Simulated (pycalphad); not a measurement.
CALPHAD calculation (pycalphad, COST 507 light-alloy database (1999)), 1 atm. No gas phase is included, though pure Zn would boil below 1450 K. The database dates from 1999; later assessments differ in places, in temperatures and in the compounds included. Kinetics are ignored, which matters at the lower temperatures.

Question: How does the equilibrium phase assembly of Zn-18.94Cu (wt.%) change on cooling from 1450 K to 350 K?

Answer: 
| T (K) | phases above | phases below |
|---|---|---|
| 968.6 | liquid | bcc + liquid |
| 873.4 | bcc + liquid | hcp + liquid |
| 848.4 | hcp + liquid | hcp |
Changes were sought between steps of 50 K, so a narrower field can be missed.

In Cu-Zn the hcp model also describes the ε phase near CuZn₄.
